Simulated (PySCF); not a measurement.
C3H3BO3, SMILES C=C1OB(C1=O)O.

Geometry: PBE0-D3(BJ)/def2-SVP. The structure was generated by enumeration, and PubChem lists no compound with its InChIKey, so it may never have been made. One conformer was computed; it need not be the lowest.

Level of theory: TDA-ωB97X/def2-SVPD run with PySCF 2.14.0.

Vertical excitations. The molecule is in vacuum. State labels are in the subgroup Cs.

Computed UV-visible absorptions:
```csv
state,symmetry,energy (eV),λ (nm),f,main pairs
S1,A",3.12,397,0.001,HOMO→LUMO 96 %
S2,A',5.12,242,0.079,HOMO−1→LUMO 95 %
S3,A",6.90,180,0.001,"HOMO−2→LUMO 69 %, HOMO→LUMO+2 27 %"
S4,A",6.99,177,0.003,"HOMO→LUMO+2 68 %, HOMO−2→LUMO 27 %"
S5,A',7.09,175,0.007,HOMO→LUMO+1 83 %
S6,A",7.59,163,0.030,"HOMO−1→LUMO+1 61 %, HOMO−1→LUMO+3 29 %"
S7,A',7.81,159,0.580,HOMO−1→LUMO+2 88 %
S8,A",7.92,157,0.002,"HOMO−5→LUMO 61 %, HOMO−6→LUMO 13 %"
S9,A',8.35,149,0.130,"HOMO−3→LUMO 49 %, HOMO→LUMO+3 32 %"
S10,A',8.54,145,0.087,"HOMO−3→LUMO 37 %, HOMO→LUMO+3 36 %, HOMO→LUMO+5 6 %"
T1,A",2.48,500,0,HOMO→LUMO 96 %
T2,A',3.38,367,0,HOMO−1→LUMO 84 %
T3,A',5.65,220,0,"HOMO−4→LUMO 41 %, HOMO−3→LUMO 34 %, HOMO−1→LUMO+2 9 %, HOMO−8→LUMO 7 %"
T4,A',5.89,211,0,"HOMO−1→LUMO+2 65 %, HOMO−1→LUMO 13 %, HOMO−3→LUMO 13 %"
```
Triplets are in the Tamm–Dancoff approximation.
